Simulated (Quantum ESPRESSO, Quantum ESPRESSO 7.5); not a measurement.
**Al2Te2, 1 layer, stepped through biaxial strain**

Aim: how the results for Al2Te2, 1 layer change with biaxial strain.

Method: plane-wave DFT, PBE, GBRV ultrasoft pseudopotentials, in Quantum ESPRESSO 7.5.

## 1. The starting structure

The cell holds 4 atoms: 2 Te and 2 Al. Cell: a = 4.087 Å, b = 4.087 Å, c = 19.697 Å, α = 90.0°, β = 90.0°, γ = 120.0°. It derives from Al2Te2. Vacuum lies along c.

Set-up: Cell and atoms are first relaxed; each strained cell is then held and the atoms relax in it. A periodic run with 15 Å of vacuum in the starting cell gives the vacuum levels, and bands follow along a path.

Members -2, -1, 0, 1 and 2 took the same steps and show in the table alone.

## 2. Relaxing cell and ions of the reference

What the set-up leaves free in this member is relaxed.

ref.relax.in

```
&control
  prefix = 'ref.relax'
  outdir = './out'
  pseudo_dir = './pseudo'
  nstep = 80
  forc_conv_thr = 0.0004
  calculation = 'vc-relax'
  etot_conv_thr = 1e-06
/
&system
  ibrav = 0
  nat = 4
  ntyp = 2
  ecutwfc = 50
  ecutrho = 250
  occupations = 'smearing'
  smearing = 'fd'
  degauss = 0.004
/
&electrons
  conv_thr = 1e-09
  mixing_beta = 0.4
  electron_maxstep = 120
  mixing_mode = 'plain'
/
&ions
/
&cell
  cell_dofree = '2Dxy'
  press_conv_thr = 0.3
/
ATOMIC_SPECIES
  Te  127.6000  te_pbe_v1.uspp.F.UPF
  Al  26.9815  al_pbe_v1.uspp.F.UPF
CELL_PARAMETERS angstrom
  4.08720000000000 0.00000000000000 0.00000000000000
  -2.04360000000000 3.53961903034776 0.00000000000000
  0.00000000000000 0.00000000000000 19.69683879095556
ATOMIC_POSITIONS crystal
  Te  0.333333333300 0.666666666700 0.380771761377
  Al  0.000000000000 0.000000000000 0.438568822498
  Al  0.000000000000 0.000000000000 0.561431177502
  Te  0.333333333300 0.666666666700 0.619228238623
K_POINTS automatic
  12 12 1 0 0 0
```

Launch:

```sh
$ OMP_NUM_THREADS=1 mpirun -n 4 pw.x -nk 4 -in ref.relax.in > ref.relax.out
```

The log of the run:

```text
Program PWSCF v.7.5 starts
[citation notice left out]

     Parallel version (MPI & OpenMP), running on       4 processor cores
     Number of MPI processes:                 4
     Threads/MPI process:                     1

     MPI processes distributed on     1 nodes
[...]
Current dimensions of program PWSCF are:
     Max number of different atomic species (ntypx) = 10
     Max number of k-points (npk) =  40000
     Max angular momentum in pseudopotentials (lmaxx) =  4
     Message from routine setup:
     using ibrav=0 with symmetry is DISCOURAGED, use correct ibrav instead

     K-points division:     npool     =       4
     Subspace diagonalization in iterative solution of the eigenvalue problem:
     a serial algorithm will be used

     G-vector sticks info
     --------------------
     sticks:   dense  smooth     PW     G-vecs:    dense   smooth      PW
     Sum        1039     823    241               128533    91913   14395

     Using Slab Decomposition

     bravais-lattice index     =            0
     lattice parameter (alat)  =       7.7237  a.u.
     unit-cell volume          =    1922.9834 (a.u.)^3
     number of atoms/cell      =            4
     number of atomic types    =            2
     number of electrons       =        18.00
     number of Kohn-Sham states=           13
     kinetic-energy cutoff     =      50.0000  Ry
     charge density cutoff     =     250.0000  Ry
     scf convergence threshold =      1.0E-09
     mixing beta               =       0.4000
     number of iterations used =            8  plain     mixing
     energy convergence thresh.=      1.0E-06
     force convergence thresh. =      4.0E-04
     press convergence thresh. =      3.0E-01
     Exchange-correlation= SLA  PW   PBE  PBE
                           (   1   4   3   4   0   0   0)
     nstep                     =           80

     celldm(1)=   7.723689  celldm(2)=   0.000000  celldm(3)=   0.000000
     celldm(4)=   0.000000  celldm(5)=   0.000000  celldm(6)=   0.000000

     crystal axes: (cart. coord. in units of alat)
               a(1) = (   1.000000   0.000000   0.000000 )
               a(2) = (  -0.500000   0.866025   0.000000 )
               a(3) = (   0.000000   0.000000   4.819152 )

     reciprocal axes: (cart. coord. in units 2 pi/alat)
               b(1) = (  1.000000  0.577350 -0.000000 )
               b(2) = (  0.000000  1.154701  0.000000 )
               b(3) = (  0.000000 -0.000000  0.207505 )

     PseudoPot. # 1 for Te read from file:
     ./pseudo/te_pbe_v1.uspp.F.UPF
     Pseudo is Ultrasoft + core correction, Zval =  6.0
     Generated by new atomic code, or converted to UPF format
     Using radial grid of  891 points,  5 beta functions with:
                l(1) =   0
                l(2) =   0
                l(3) =   1
                l(4) =   1
                l(5) =   2
     Q(r) pseudized with  6 coefficients,  rinner =    1.800   1.800   1.800
                                                       1.800   1.800

     PseudoPot. # 2 for Al read from file:
     ./pseudo/al_pbe_v1.uspp.F.UPF
     Pseudo is Ultrasoft + core correction, Zval =  3.0
     Generated by new atomic code, or converted to UPF format
     Using radial grid of  893 points,  3 beta functions with:
                l(1) =   0
                l(2) =   1
                l(3) =   2
     Q(r) pseudized with  8 coefficients,  rinner =    0.900   0.900   0.900
                                                       0.900   0.900

     atomic species   valence    mass     pseudopotential
     Te                6.00   127.60000     Te( 1.00)
     Al                3.00    26.98150     Al( 1.00)

     12 Sym. Ops. (no inversion) found

   Cartesian axes

     site n.     atom                  positions (alat units)
         1        Te     tau(   1) = (  -0.0000000   0.5773503   1.8349971  )
         2        Al     tau(   2) = (   0.0000000   0.0000000   2.1135299  )
         3        Al     tau(   3) = (   0.0000000   0.0000000   2.7056223  )
         4        Te     tau(   4) = (  -0.0000000   0.5773503   2.9841551  )

     number of k points=    19  Fermi-Dirac smearing, width (Ry)=  0.0040
                       cart. coord. in units 2pi/alat
        k(    1) = (   0.0000000   0.0000000   0.0000000), wk =   0.0138889
        k(    2) = (   0.0000000   0.0962250   0.0000000), wk =   0.0833333
        k(    3) = (   0.0000000   0.1924501   0.0000000), wk =   0.0833333
        k(    4) = (   0.0000000   0.2886751   0.0000000), wk =   0.0833333
        k(    5) = (   0.0000000   0.3849002   0.0000000), wk =   0.0833333
        k(    6) = (   0.0000000   0.4811252   0.0000000), wk =   0.0833333
        k(    7) = (   0.0000000  -0.5773503   0.0000000), wk =   0.0416667
        k(    8) = (   0.0833333   0.1443376   0.0000000), wk =   0.0833333
        k(    9) = (   0.0833333   0.2405626   0.0000000), wk =   0.1666667
        k(   10) = (   0.0833333   0.3367877   0.0000000), wk =   0.1666667
[...]
k(   19) = (   0.3333333   0.5773503   0.0000000), wk =   0.0277778

     Dense  grid:   128533 G-vectors     FFT dimensions: (  40,  40, 192)

     Smooth grid:    91913 G-vectors     FFT dimensions: (  36,  36, 180)

     Estimated max dynamical RAM per process >     163.24 MB

     Estimated total dynamical RAM >     558.84 MB

     Initial potential from superposition of free atoms

     starting charge      17.9946, renormalised to      18.0000

     negative rho (up, down):  1.201E-04 0.000E+00
     Starting wfcs are   16 randomized atomic wfcs

     total cpu time spent up to now is        1.5 secs

     per-process dynamical memory:    89.2 Mb

     Self-consistent Calculation

     iteration #  1     ecut=    50.00 Ry     beta= 0.40
     Davidson diagonalization with overlap
     ethr =  1.00E-02,  avg # of iterations =  3.5

     Threshold (ethr) on eigenvalues was too large:
     Diagonalizing with lowered threshold

     Davidson diagonalization with overlap
     ethr =  4.11E-04,  avg # of iterations =  2.0

     negative rho (up, down):  9.661E-05 0.000E+00

     total cpu time spent up to now is        4.5 secs

     total energy              =     -66.50379047 Ry
     estimated scf accuracy    <       0.08278373 Ry

     iteration #  2     ecut=    50.00 Ry     beta= 0.40
[...]
negative rho (up, down):  9.875E-05 0.000E+00

[...]
total energy              =     -66.50569965 Ry
     estimated scf accuracy    <       0.02338095 Ry

     iteration #  3     ecut=    50.00 Ry     beta= 0.40
[...]
Davidson diagonalization with overlap
     ethr =  1.00E-06,  avg # of iterations =  7.1

     negative rho (up, down):  1.385E-04 0.000E+00

     total cpu time spent up to now is       40.9 secs

     total energy              =     -66.51543925 Ry
     estimated scf accuracy    <       0.00012708 Ry

[...]
iteration #  9     ecut=    50.00 Ry     beta= 0.40
[...]
negative rho (up, down):  1.239E-04 0.000E+00

[...]
End of self-consistent calculation

[...]
the Fermi energy is    -0.3962 ev

!    total energy              =     -66.51547309 Ry
     estimated scf accuracy    <          1.5E-10 Ry
     smearing contrib. (-TS)   =      -0.00000002 Ry
     internal energy E=F+TS    =     -66.51547308 Ry

     The total energy is F=E-TS. E is the sum of the following terms:
     one-electron contribution =    -177.30656578 Ry
     hartree contribution      =      92.39031269 Ry
     xc contribution           =     -37.43568985 Ry
     ewald contribution        =      55.83646986 Ry

     convergence has been achieved in   9 iterations

     negative rho (up, down):  1.239E-04 0.000E+00

     Forces acting on atoms (cartesian axes, Ry/au):

     atom    1 type  1   force =    -0.00000000   -0.00000000   -0.02822018
     atom    2 type  2   force =    -0.00000000   -0.00000000   -0.01067391
     atom    3 type  2   force =    -0.00000000   -0.00000000    0.01067391
     atom    4 type  1   force =    -0.00000000   -0.00000000    0.02822018

     Total force =     0.042669     Total SCF correction =     0.000029

     Computing stress (Cartesian axis) and pressure

     negative rho (up, down):  1.239E-04 0.000E+00
          total   stress  (Ry/bohr**3)                   (kbar)     P=       13.66
   0.00006096  -0.00000000  -0.00000000            8.97       -0.00       -0.00
  -0.00000000   0.00006096  -0.00000000           -0.00        8.97       -0.00
  -0.00000000   0.00000000   0.00015657           -0.00        0.00       23.03

     Energy error            =      3.8E-03 Ry
     Gradient error          =      2.8E-02 Ry/Bohr
     Cell gradient error     =      9.0E+00 kbar

     number of scf cycles    =   3
     number of bfgs steps    =   2

     enthalpy           old  =     -66.5116816311 Ry
     enthalpy           new  =     -66.5154730950 Ry

     CASE: enthalpy          _new < enthalpy          _old

     new trust radius        =       0.0672891103 bohr
     new conv_thr            =       0.0000000007 Ry

     new unit-cell volume =   1958.53724 a.u.^3 (   290.22528 Ang^3 )
     density =      1.76889 g/cm^3

CELL_PARAMETERS (angstrom)
   4.124810822  -0.000000000   0.000000000
  -2.062405411   3.572190958   0.000000000
   0.000000000   0.000000000  19.696838791

ATOMIC_POSITIONS (crystal)
Te               0.3333333333        0.6666666667        0.3766631344
Al              -0.0000000000       -0.0000000000        0.4375248243
Al              -0.0000000000       -0.0000000000        0.5624751757
Te               0.3333333333        0.6666666667        0.6233368656

[...]
NEW-OLD atomic charge density approx. for the potential
     New effective cutoffs (rho, wfc):  249.92   49.93

     negative rho (up, down):  1.654E-04 0.000E+00

     total cpu time spent up to now is       55.0 secs

     per-process dynamical memory:   125.3 Mb

[...]
!    total energy              =     -66.51986813 Ry
[...]
Total force =     0.031930     Total SCF correction =     0.000008
[...]
number of bfgs steps    =   3
[...]
new trust radius        =       0.1009336654 bohr
[...]
!    total energy              =     -66.52380772 Ry
[...]
Total force =     0.017534     Total SCF correction =     0.000028
[...]
number of bfgs steps    =   4
[...]
new trust radius        =       0.0816908202 bohr
[...]
!    total energy              =     -66.52497930 Ry
[...]
Total force =     0.007716     Total SCF correction =     0.000016
[...]
number of bfgs steps    =   5
[...]
new trust radius        =       0.0156405453 bohr
[...]
!    total energy              =     -66.52511585 Ry
[...]
Total force =     0.004372     Total SCF correction =     0.000018
[...]
number of bfgs steps    =   6
[...]
new trust radius        =       0.0172045998 bohr
[...]
!    total energy              =     -66.52529670 Ry
[...]
Total force =     0.002055     Total SCF correction =     0.000011
[...]
number of bfgs steps    =   7
[...]
new trust radius        =       0.0217368151 bohr
[...]
!    total energy              =     -66.52546474 Ry
[...]
Total force =     0.006945     Total SCF correction =     0.000010
[...]
number of bfgs steps    =   8
[...]
new trust radius        =       0.0263792173 bohr
[...]
!    total energy              =     -66.52560912 Ry
[...]
Total force =     0.009133     Total SCF correction =     0.000004
[...]
number of bfgs steps    =   9
[...]
new trust radius        =       0.0290171391 bohr
[...]
!    total energy              =     -66.52574872 Ry
[...]
Total force =     0.007857     Total SCF correction =     0.000012
[...]
number of bfgs steps    =  10
[...]
new trust radius        =       0.0202497581 bohr
[...]
Self-consistent Calculation

     iteration #  1     ecut=    50.00 Ry     beta= 0.40
     Davidson diagonalization with overlap
     ethr =  1.00E-06,  avg # of iterations =  3.0

     Threshold (ethr) on eigenvalues was too large:
     Diagonalizing with lowered threshold

     Davidson diagonalization with overlap
     ethr =  7.29E-08,  avg # of iterations =  3.1

     negative rho (up, down):  8.680E-05 0.000E+00

     total cpu time spent up to now is      197.5 secs

     total energy              =     -66.52582880 Ry
     estimated scf accuracy    <       0.00001062 Ry

[...]
iteration #  8     ecut=    50.00 Ry     beta= 0.40
[...]
negative rho (up, down):  8.774E-05 0.000E+00

[...]
End of self-consistent calculation

          k = 0.0000 0.0000 0.0000 ( 11489 PWs)   bands (ev):

   -12.7309 -12.6092  -6.2262  -4.1302  -1.8784  -1.8784  -1.7590  -1.7590
    -1.4443   1.0722   1.4113   2.3445   2.3445

          k = 0.0000 0.0957 0.0000 ( 11499 PWs)   bands (ev):

   -12.6775 -12.5578  -6.1916  -4.1115  -2.4060  -2.2530  -1.9911  -1.8617
    -1.3727   1.4948   1.7207   2.2476   2.4904

          k = 0.0000 0.1914 0.0000 ( 11505 PWs)   bands (ev):

   -12.5233 -12.4101  -6.1177  -4.1734  -3.3094  -3.0513  -2.2614  -2.1121
    -1.3715   1.3715   1.8221   2.7860   2.8784

          k = 0.0000 0.2871 0.0000 ( 11505 PWs)   bands (ev):

   -12.2887 -12.1868  -6.1285  -4.7374  -4.0364  -3.2757  -2.5692  -2.4032
    -1.5094   0.9144   1.5355   2.8215   2.9669

          k = 0.0000 0.3828 0.0000 ( 11469 PWs)   bands (ev):

   -12.0167 -11.9306  -6.4053  -5.5113  -4.2608  -3.0883  -2.8304  -2.6536
    -1.8411   0.6438   1.1525   2.4197   2.9701

          k = 0.0000 0.4785 0.0000 ( 11489 PWs)   bands (ev):

   -11.7831 -11.7138  -6.7906  -6.0841  -4.0864  -3.0006  -2.8617  -2.8180
    -2.2731   0.5269   0.8608   2.1877   2.2613

[...]
-11.6154
[key lines of the parts left out:]
total energy              =     -66.52582991 Ry
the Fermi energy is    -0.4107 ev
convergence has been achieved in   7 iterations
```

Wall time 4.5 min (4 MPI ranks of Arm Neoverse V1, shared host); peak memory 0.81 GiB.

Relaxation path:

```csv
step,energy less that of the first step (eV),largest force (eV/Å),volume (Å³)
1,0.0000,1.0485,284.96
2,-0.0559,0.8841,286.47
3,-0.1075,0.7256,288.04
4,-0.1673,0.5134,290.23
5,-0.2209,0.2312,293.22
6,-0.2369,0.1346,295.23
7,-0.2387,0.0756,295.19
8,-0.2412,0.0294,294.50
9,-0.2435,0.1167,293.06
10,-0.2454,0.1551,291.33
11,-0.2473,0.1331,289.42
12,-0.2484,0.0531,288.10
13,-0.2486,0.0093,288.14
14,-0.2486,0.0005,288.29
15,-0.2486,0.0005,288.29
```

```csv
cell as run,before,after,change
a (Å),4.087,4.111,+0.6 %
b (Å),4.087,4.111,+0.6 %
```

The atoms that moved most (Å, along periodic axes as changes of fractional coordinates times the final cell, across vacuum about the mean position):

```csv
atom,dx,dy,dz,length
Te4,0.000,0.000,0.221,0.221
Te1,0.000,0.000,-0.221,0.221
Al2,0.000,0.000,-0.075,0.075
Al3,0.000,0.000,0.075,0.075
```

 The last row is no step: it is a fresh SCF in the final cell with a new plane-wave basis, -0 meV from the row before.

Read from the output:

```
free energy  : -905.1302 eV
Fermi energy : -0.4106 eV
```

(Part 1 of 7 ends here.)

[Logs are printed without paths, hosts, clocks, repeated set-up lines and the standing remarks that a program may print on its own settings, such as how far it seeks lower states.]

[Hosts, paths, dates, database ids (printed as entryN), source tags and the programs' standing remarks are cut or masked in the printed files.]

[Maps of the electrostatic potential energy from the unnamed code leave out the sawtooth potential of an applied field or a dipole correction, so their vacuum need not be flat; planar profiles and work functions include it.]
